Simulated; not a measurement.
# Stack of Al2SSe under H-SiSi-F chair, unshifted in a perpendicular field, part 3 of 4

What dipole does a perpendicular field induce in the stack of Al2SSe under H-SiSi-F chair, unshifted, and does the gap follow? A positive field points along +c.

Plane-wave DFT, r2SCAN-D4, built-in PAW (the session's first sound run).

So far, gap along the path (eV): step 3 (single point, field 0) 1.18; step 5 (field -0.1 V/Å) 0.998; step 6 (field 0.2 V/Å) 1.58; step 7 (field -0.2 V/Å) 0.824; step 8 (field 0.35 V/Å) 1.79.

### Step 9. Response, atoms held

This step: plane-wave DFT, r2SCAN-D4, built-in PAW; response to a field along the normal, atoms held.

The dipoles give the slope, and the difference of two potentials shows where the field is screened.

Numbers from this step:

```
equivalent conductor thickness p/(ε₀AE) : 9.996 Å
distance between the outer atoms        : 11.12 Å
```

Dipole of the cell against applied field:

```csv
applied field (V/Å),dipole of the cell (e·Å)
-0.200,-6.0e-4
-0.100,0.0681
0.000,0.136
0.100,0.203
0.200,0.27
0.350,0.370
```

Local field over the applied field, running mean. From the potentials at -0.1 and 0.1 V/Å; running mean over 2.5 Å. The local field over applied field by z:

```csv
z (Å),local field over applied field
5,0.996
6,0.966
7,0.799
8,0.460
9,0.164
10,0.112
11,0.151
12,0.144
13,0.136
14,0.246
15,0.435
16,0.495
17,0.327
18,0.191
19,0.186
20,0.477
21,0.762
22,0.957
23,0.996
24,1.000
```

Electrons, planar mean, per unit field. Induced electron density against z:

```csv
z (Å),induced electron density (e/Å³ per V/Å)
4.5,4.5e-6
5.0,1.5e-5
5.5,4.7e-5
6.0,1.5e-4
6.5,4.5e-4
7.0,0.00119
7.5,0.00258
8.0,0.00357
8.5,0.00184
9.0,7.3e-4
9.5,1.5e-4
10.0,-0.00161
10.5,-4.6e-4
11.0,0.00107
11.5,-1.9e-4
12.0,-9.7e-4
12.5,9.4e-4
13.0,9.4e-4
13.5,-6.9e-4
14.0,-0.00135
14.5,-0.00271
15.0,-0.00171
15.5,7.5e-4
16.0,0.00129
16.5,9.1e-4
17.0,-3.5e-4
17.5,0.00283
18.0,0.00259
18.5,-0.00221
19.0,-0.00193
19.5,2.0e-5
20.0,-0.00222
20.5,-0.00311
21.0,-0.00162
21.5,-6.0e-4
22.0,-1.9e-4
22.5,-5.2e-5
23.0,-1.4e-5
23.5,-3.8e-6
24.0,-1.0e-6
24.5,-2.9e-7
```

The smaller of the gaps on the path and on the k-mesh, counted as 0 under 0.03 eV. Gap against applied field:

```csv
applied field (V/Å),gap (eV)
-0.200,0.824
-0.100,0.998
0.000,1.18
0.100,1.38
0.200,1.58
0.350,1.79
```

By hand: between -0.1 and 0.1 V/Å the dipole changes by 0.1351 e·Å, a slope of 0.6754 e·Å²/V. A perfect conductor of thickness t has p = ε₀AEt, so t = 180.95 × 0.6754 / 12.227 = 10.00 Å (e/ε₀ = 180.95 V·Å, A in Å²).

The induced dipole is that of a conductor 10.00 Å thick.

### Step 10. Same geometry, cutoff 420 eV, functional LDA

This step: plane-wave DFT, LDA, built-in PAW.

The geometry is kept and the functional is LDA; other changes against the main runs: SCF threshold 1.0e-10 → 1.0e-09 eV, cutoff 500 → 420, k-mesh 18×18×1 → 6×6×1 and no dispersion term, which doesn't act on the electrons.

File input.yaml:

```yaml
crystal:
  lattice:
    - [3.7574202599, 0.0, 0.0]
    - [-1.87871013, 3.2540213978, 0.0]
    - [0.0, 0.0, 29.1185586465]
  atoms:
    - { symbol: Se, position: [0.3333333333, 0.6666666667, 0.3090812327] }
    - { symbol: Al, position: [0.0, 0.0, 0.3481008465] }
    - { symbol: Al, position: [0.0, 0.0, 0.4365484903] }
    - { symbol: S, position: [0.3333333333, 0.6666666667, 0.4690783229] }
    - { symbol: F, position: [0.6666666667, 0.3333333333, 0.5583342442] }
    - { symbol: Si, position: [0.6666666667, 0.3333333333, 0.6133764977] }
    - { symbol: Si, position: [0.3333333333, 0.6666666667, 0.6396837844] }
    - { symbol: H, position: [0.3333333333, 0.6666666667, 0.6909187673] }
kpoints:
  mp_grid: { grid: [6, 6, 1] }
hamiltonian:
  xc: lda
scf:
  occupations: { method: fermi_dirac, width: 0.05 }
  convergence: { dr2_threshold: 1.0e-09 }
efield:
  axis: 3
  dipole_correction: true
  ramp_position: 0.9317
  ramp_width: 0.1061
  amplitude: 0.1
output:
  write_potential: true
  write_density: true
  volumetric_format: npy
```

Started as:

```console
dft run input.yaml --threads 4 --pin off --max-ram 6144MiB --backend cpu --events-out ev --progress --plain --runs-dir out
```

Numbers of over 12 decimals in the logs are rounded to 6 here.

What it wrote:

```text
[...]
Crystal: 8 atoms, lattice volume = 356.025 Å³
Basis set: ecut = 420 eV, 7021 PW (Γ)
Bands: 30, of which v1, the nominal top of the filled ones, is band 22 counted from 1 (21 counted from 0)
Symmetry: 6 space group operations
[...]
k-points: 7 of 36 (time reversal used)
[...]
SCF iter   1: F=—  HF=-9310.040509 eV  |F-HF|=—  |Δ(HF+E_count)|=         —  Δρ=3.65e-2  dr2=4.80e0  ethr=3.10e-3  p=0.085 e·Å  D=4.32e-2 V/Å  ΔV_dip=-1.26 eV  dr2_dipole=2.12e-2  V_vac-E_F(+/−)=6.89/5.61 eV  ⟨swp⟩=10.4  Hψ=1261  notcnv=0
[...]
SCF iter  13: F=-9308.411149 eV  HF=-9308.411149 eV  |F-HF|=3.62e-10  |Δ(HF+E_count)|=  1.67e-10  Δρ=2.95e-7  dr2=4.45e-10  ethr=2.27e-12  p=0.200 e·Å  D=1.02e-1 V/Å  ΔV_dip=-2.96 eV  dr2_dipole=8.02e-12  V_vac-E_F(+/−)=4.26/4.68 eV  ⟨swp⟩=11.1  Hψ=787  notcnv=0
SCF 1 converged in 13 iterations: F = -9308.411149 eV  dr2 = 4.45e-10
[...]
SCF converged after 13 iterations
Free energy (F): -9308.411149 eV
[...]
Internal energy: -9308.411146 eV  (E = F + TS)
E sigma→0 (E₀):  -9308.411148 eV
Entropy (-TS):   -0.000002 eV (-0.000 meV/atom)
Fermi energy:    -0.366441 eV
Dipole field:    D = 0.101667 V/Å  (p = 0.200031 e·Å, saw-weighted, corrected)
Work function:   not extracted (applied field tilts the vacuum); planar V_es + V_field profile in the machine report
[...]
--- Band table (eV; the first three rows and the last of 7) ---
  k-point 0: bands = [... 18 lower, -1.8951, -1.3255, -1.3255, -1.1840, 0.1534, 1.3137, 2.1834, 2.4765, ... 4 higher]
  k-point 1: bands = [... 18 lower, -3.0801, -2.2368, -1.8505, -0.9848, 0.7117, 1.9945, 2.2317, 2.5418, ... 4 higher]
  k-point 2: bands = [... 18 lower, -3.1219, -2.7814, -2.5299, -1.2923, 0.5721, 1.1437, 1.8185, 2.1217, ... 4 higher]
  k-point 6: bands = [... 18 lower, -4.3941, -3.3093, -2.6043, -1.9159, 1.1016, 1.9143, 2.8295, 3.3237, ... 4 higher]
```

Wall time 3.5 s (4 threads of Intel Xeon Platinum 8259CL at 2.50GHz (Skylake/Cascade Lake), shared host); peak memory 0.68 GiB.

Numbers from this step:

```yaml
dipole_along_the_normal: 0.2000 e·Å
```

The dipole is 0.200 e·Å.

### Step 11. Same geometry, cutoff 420 eV, functional LDA (run 2)

The same run in the opposite field.

input.yaml, as its differences from that of step 10:

```diff
@@ -26,3 +26,3 @@
   ramp_width: 0.1061
-  amplitude: 0.1
+  amplitude: -0.1
 output:
```

What it wrote:

```text
[...]
Crystal: 8 atoms, lattice volume = 356.025 Å³
Basis set: ecut = 420 eV, 7021 PW (Γ)
Bands: 30, of which v1, the nominal top of the filled ones, is band 22 counted from 1 (21 counted from 0)
Symmetry: 6 space group operations
[...]
k-points: 7 of 36 (time reversal used)
[...]
k-point 0: bands = [... 18 lower, -1.6979, -1.5057, -1.5057, -1.0415, -0.0154, 1.4474, 2.0277, 2.3104, ... 4 higher]
  k-point 1: bands = [... 18 lower, -3.0479, -2.0400, -2.0299, -0.8346, 0.5317, 1.7781, 2.3382, 2.7164, ... 4 higher]
  k-point 2: bands = [... 18 lower, -2.9674, -2.7081, -2.5847, -1.1384, 0.3917, 1.2750, 1.6451, 2.2740, ... 4 higher]
  k-point 6: bands = [... 18 lower, -4.5923, -3.1771, -2.4325, -1.7636, 1.2500, 1.7209, 2.6135, 3.4810, ... 4 higher]
[key lines of the parts left out:]
SCF converged after 13 iterations
Free energy (F): -9308.385161 eV
Fermi energy:    -0.375504 eV
Dipole field:    D = 0.030107 V/Å  (p = 0.059236 e·Å, saw-weighted, corrected)
```

Run time: 3.8 s. Hardware: 4 threads; peak memory 0.69 GiB.

The dipole is 0.0592 e·Å.

### Step 12. Response at this level

This step: plane-wave DFT, LDA, built-in PAW; response to a field along the normal, atoms held.

The two signs of the field give the slope at this level.

This step gave:

```
equivalent conductor thickness p/(ε₀AE) : 10.42 Å
```

The induced dipole is that of a conductor 10.42 Å thick.

### Step 13. Same geometry, cutoff 420 eV, functional PBE

This step: plane-wave DFT, PBE, built-in PAW.

The geometry is kept and the functional is PBE; other changes against the main runs: SCF threshold 1.0e-10 → 1.0e-09 eV, cutoff 500 → 420, k-mesh 18×18×1 → 6×6×1 and no dispersion term, which doesn't act on the electrons.

input.yaml, as its differences from that of step 11:

```diff
@@ -17,3 +17,3 @@
 hamiltonian:
-  xc: lda
+  xc: pbe
 scf:
@@ -26,3 +26,3 @@
   ramp_width: 0.1061
-  amplitude: -0.1
+  amplitude: 0.1
 output:
```

What it wrote:

```text
[...]
Crystal: 8 atoms, lattice volume = 356.025 Å³
Basis set: ecut = 420 eV, 7021 PW (Γ)
Bands: 30, of which v1, the nominal top of the filled ones, is band 22 counted from 1 (21 counted from 0)
Symmetry: 6 space group operations
[...]
k-points: 7 of 36 (time reversal used)
[...]
k-point 0: bands = [... 18 lower, -1.6965, -1.1734, -1.1734, -0.9610, 0.3951, 1.6922, 2.5384, 2.6898, ... 4 higher]
  k-point 1: bands = [... 18 lower, -2.9086, -2.0366, -1.6976, -0.7885, 0.9489, 2.2528, 2.5569, 2.8612, ... 4 higher]
  k-point 2: bands = [... 18 lower, -2.9215, -2.5795, -2.3773, -1.1030, 0.8251, 1.4491, 2.1157, 2.4560, ... 4 higher]
  k-point 6: bands = [... 18 lower, -4.2883, -3.1167, -2.4168, -1.7217, 1.3674, 2.2357, 3.2187, 3.6502, ... 4 higher]
[key lines of the parts left out:]
SCF converged after 14 iterations
Free energy (F): -9545.576319 eV
Fermi energy:    -0.148277 eV
Dipole field:    D = 0.098411 V/Å  (p = 0.193625 e·Å, saw-weighted, corrected)
```

The job ended after 3.5 s (4 threads; peak memory 0.7 GiB).

The dipole is 0.194 e·Å.

### Step 14. Same geometry, cutoff 420 eV, functional PBE (run 2)

The same run in the opposite field.

input.yaml, as its differences from that of step 13:

```diff
@@ -26,3 +26,3 @@
   ramp_width: 0.1061
-  amplitude: 0.1
+  amplitude: -0.1
 output:
```

What it wrote:

```text
[...]
Crystal: 8 atoms, lattice volume = 356.025 Å³
Basis set: ecut = 420 eV, 7021 PW (Γ)
Bands: 30, of which v1, the nominal top of the filled ones, is band 22 counted from 1 (21 counted from 0)
Symmetry: 6 space group operations
[...]
k-points: 7 of 36 (time reversal used)
[...]
k-point 0: bands = [... 18 lower, -1.4872, -1.3634, -1.3634, -0.8071, 0.2131, 1.8331, 2.1958, 2.4991, ... 4 higher]
  k-point 1: bands = [... 18 lower, -2.8192, -1.8870, -1.8275, -0.6277, 0.7569, 2.0141, 2.6749, 2.9006, ... 4 higher]
  k-point 2: bands = [... 18 lower, -2.7569, -2.5651, -2.3707, -0.9387, 0.6347, 1.5909, 1.9309, 2.6183, ... 4 higher]
  k-point 6: bands = [... 18 lower, -4.4604, -2.9773, -2.2329, -1.5592, 1.5270, 2.0324, 2.9925, 3.7594, ... 4 higher]
[key lines of the parts left out:]
SCF converged after 13 iterations
Free energy (F): -9545.551425 eV
Fermi energy:    -0.158714 eV
Dipole field:    D = 0.027814 V/Å  (p = 0.054725 e·Å, saw-weighted, corrected)
```

Wall time 3.9 s (4 threads); peak memory 0.71 GiB; 14 s of CPU time.

The dipole is 0.0547 e·Å.

### Step 15. Response at this level

This step: plane-wave DFT, PBE, built-in PAW; response to a field along the normal, atoms held.

The induced dipole is that of a conductor 10.28 Å thick.

### Step 16. Same geometry, cutoff 500 eV, functional r2SCAN

This step: plane-wave DFT, r2SCAN, built-in PAW.

The geometry is kept and the functional is r2SCAN; other changes against the main runs: SCF threshold 1.0e-10 → 1.0e-09 eV, k-mesh 18×18×1 → 6×6×1 and no dispersion term, which doesn't act on the electrons.

input.yaml, as its differences from that of step 14:

```diff
@@ -17,3 +17,3 @@
 hamiltonian:
-  xc: pbe
+  xc: r2scan
 scf:
@@ -26,3 +26,3 @@
   ramp_width: 0.1061
-  amplitude: -0.1
+  amplitude: 0.1
 output:
```

What it wrote:

```text
[...]
Crystal: 8 atoms, lattice volume = 356.025 Å³
Basis set: ecut = 500 eV, 8999 PW (Γ), exchange–correlation on 120×120×864 points (64 copies of the dense FFT grid, shifted against one another)
Bands: 30, of which v1, the nominal top of the filled ones, is band 22 counted from 1 (21 counted from 0)
Symmetry: 6 space group operations
[...]
k-point 0: bands = [... 18 lower, -1.9613, -1.3768, -1.3768, -1.1226, 0.4192, 2.0978, 2.7546, 2.7546, ... 4 higher]
  k-point 1: bands = [... 18 lower, -3.1713, -2.3086, -1.9329, -0.9736, 0.9864, 2.4207, 2.8488, 3.2049, ... 4 higher]
  k-point 2: bands = [... 18 lower, -3.2095, -2.8679, -2.6562, -1.3093, 0.8638, 1.6187, 2.2876, 2.7623, ... 4 higher]
  k-point 6: bands = [... 18 lower, -4.6900, -3.4184, -2.7045, -1.9488, 1.4469, 2.4191, 3.3926, 3.8599, ... 4 higher]
[key lines of the parts left out:]
SCF converged after 13 iterations
Free energy (F): -9572.761302 eV
Fermi energy:    -0.229691 eV
Dipole field:    D = 0.103234 V/Å  (p = 0.203115 e·Å, saw-weighted, corrected)
```

Elapsed: 9 s, on 4 threads; peak memory 1.4 GiB; 34 s of CPU time.

The dipole is 0.203 e·Å.

### Step 17. Same geometry, cutoff 500 eV, functional r2SCAN (run 2)

The same run in the opposite field.

input.yaml, as its differences from that of step 16:

```diff
@@ -26,3 +26,3 @@
   ramp_width: 0.1061
-  amplitude: 0.1
+  amplitude: -0.1
 output:
```

What it wrote:

```text
[...]
Crystal: 8 atoms, lattice volume = 356.025 Å³
Basis set: ecut = 500 eV, 8999 PW (Γ), exchange–correlation on 120×120×864 points (64 copies of the dense FFT grid, shifted against one another)
Bands: 30, of which v1, the nominal top of the filled ones, is band 22 counted from 1 (21 counted from 0)
Symmetry: 6 space group operations
[...]
k-point 0: bands = [... 18 lower, -1.7311, -1.5872, -1.5872, -0.9536, 0.2169, 2.2431, 2.5437, 2.5437, ... 4 higher]
  k-point 1: bands = [... 18 lower, -3.0751, -2.1426, -2.0788, -0.7988, 0.7767, 2.1857, 2.9838, 3.2394, ... 4 higher]
  k-point 2: bands = [... 18 lower, -3.0306, -2.8643, -2.6386, -1.1311, 0.6535, 1.7697, 2.0837, 2.9391, ... 4 higher]
  k-point 6: bands = [... 18 lower, -4.7649, -3.2709, -2.5025, -1.7728, 1.6206, 2.1940, 3.1465, 3.9526, ... 4 higher]
[key lines of the parts left out:]
SCF converged after 12 iterations
Free energy (F): -9572.734165 eV
Fermi energy:    -0.243323 eV
Dipole field:    D = 0.034473 V/Å  (p = 0.067825 e·Å, saw-weighted, corrected)
```

Wall time 9 s (4 threads); peak memory 1.3 GiB; 34 s of CPU time.

The dipole is 0.0678 e·Å.

### Step 18. Response at this level

This step: plane-wave DFT, r2SCAN, built-in PAW; response to a field along the normal, atoms held.

The induced dipole is that of a conductor 10.01 Å thick.

### Step 19. Same geometry, cutoff 420 eV, functional HSE06

This step: plane-wave DFT, HSE06, built-in PAW.

The geometry is kept and the functional is HSE06; other changes against the main runs: SCF threshold 1.0e-10 → 1.0e-09 eV, cutoff 500 → 420, k-mesh 18×18×1 → 6×6×1 and no dispersion term, which doesn't act on the electrons.

input.yaml, as its differences from that of step 17:

```diff
@@ -17,3 +17,3 @@
 hamiltonian:
-  xc: r2scan
+  xc: hse06
 scf:
@@ -26,3 +26,3 @@
   ramp_width: 0.1061
-  amplitude: -0.1
+  amplitude: 0.1
 output:
```

What it wrote:

```text
[...]
Crystal: 8 atoms, lattice volume = 356.025 Å³
Basis set: ecut = 420 eV, 7021 PW (Γ)
Bands: 30, of which v1, the nominal top of the filled ones, is band 22 counted from 1 (21 counted from 0)
Symmetry: 6 space group operations
[...]
k-points: 7 of 36 (time reversal used)
[...]
k-point 1: bands = [... 18 lower, -3.6324, -2.5722, -2.3381, -1.2344, 1.2103, 2.5237, 3.0405, 3.3518, ... 1 higher]
  k-point 2: bands = [... 18 lower, -3.6193, -3.1660, -3.1019, -1.5769, 1.0168, 1.7876, 2.4733, 2.9250, ... 1 higher]
  k-point 6: bands = [... 18 lower, -5.3006, -3.8515, -3.0653, -2.2388, 1.6380, 2.6206, 3.5047, 4.1040, ... 1 higher]
  guard bands above this table: 3 of the run's 30 bands. The solve was not asked for them (output.publish_guard_bands: true or output.eigenvalues: true publishes all)
[key lines of the parts left out:]
Free energy (F): -9549.451302 eV
Fermi energy:    -0.252270 eV
Dipole field:    D = 0.108518 V/Å  (p = 0.213510 e·Å, saw-weighted, corrected)
```

Elapsed: 68 s, on 4 threads; peak memory 5.3 GiB; 4.1 min of CPU time.

The dipole is 0.214 e·Å.

### Step 20. Same geometry, cutoff 420 eV, functional HSE06 (run 2)

The same run in the opposite field.

input.yaml, as its differences from that of step 19:

```diff
@@ -26,3 +26,3 @@
   ramp_width: 0.1061
-  amplitude: 0.1
+  amplitude: -0.1
 output:
```

What it wrote:

```text
[...]
Crystal: 8 atoms, lattice volume = 356.025 Å³
Basis set: ecut = 420 eV, 7021 PW (Γ)
Bands: 30, of which v1, the nominal top of the filled ones, is band 22 counted from 1 (21 counted from 0)
Symmetry: 6 space group operations
[...]
k-points: 7 of 36 (time reversal used)
[...]
--- Band table (eV; the first three rows and the last of 7) ---
  k-point 0: bands = [... 18 lower, -1.9990, -1.9594, -1.9594, -1.2030, 0.4121, 2.1944, 2.3375, 2.7797, ... 1 higher]
  k-point 1: bands = [... 18 lower, -3.3996, -2.5655, -2.3264, -1.0435, 0.9795, 2.2039, 2.8961, 3.1955, ... 1 higher]
  k-point 2: bands = [... 18 lower, -3.4240, -3.3280, -2.9206, -1.3831, 0.7879, 1.9514, 2.2528, 3.1145, ... 1 higher]
  k-point 6: bands = [... 18 lower, -5.1905, -3.6965, -2.8423, -2.0479, 1.8260, 2.3746, 3.2344, 4.1844, ... 1 higher]
[...]
[key lines of the parts left out:]
Free energy (F): -9549.421866 eV
Fermi energy:    -0.268823 eV
Dipole field:    D = 0.040972 V/Å  (p = 0.080613 e·Å, saw-weighted, corrected)
```

Elapsed: 71 s, on 4 threads; peak memory 5.3 GiB; 4.3 min of CPU time.

The dipole is 0.0806 e·Å.

### Step 21. The series together

Times are for 4 threads of Intel Xeon Platinum 8259CL at 2.50GHz (Skylake/Cascade Lake), shared host. The series side by side:

```csv
no.,functional,field,dipole along the normal (e·Å),time,memory (GiB)
1,lda,0.1 V/Å,0.2000,3.5 s,0.68
2,lda,-0.1 V/Å,0.05924,3.8 s,0.69
3,pbe,0.1 V/Å,0.1936,3.5 s,0.70
4,pbe,-0.1 V/Å,0.05473,3.9 s,0.71
5,r2scan,0.1 V/Å,0.2031,9 s,1.4
6,r2scan,-0.1 V/Å,0.06783,9 s,1.3
7,hse06,0.1 V/Å,0.2135,68 s,5.3
8,hse06,-0.1 V/Å,0.08061,71 s,5.3
```

### Step 22. Response at this level

This step: plane-wave DFT, HSE06, built-in PAW; response to a field along the normal, atoms held.

The induced dipole is that of a conductor 9.83 Å thick.

[end of part 3 of 4]

[Logs are printed without paths, hosts, clocks, repeated set-up lines and the standing remarks that a program may print on its own settings, such as how far it seeks lower states.]

[Hosts, paths, dates, database ids (printed as entryN), source tags and the programs' standing remarks are cut or masked in the printed files.]

[Maps of the electrostatic potential energy from the program leave out the sawtooth potential of an applied field or a dipole correction, so their vacuum need not be flat; planar profiles and work functions include it.]
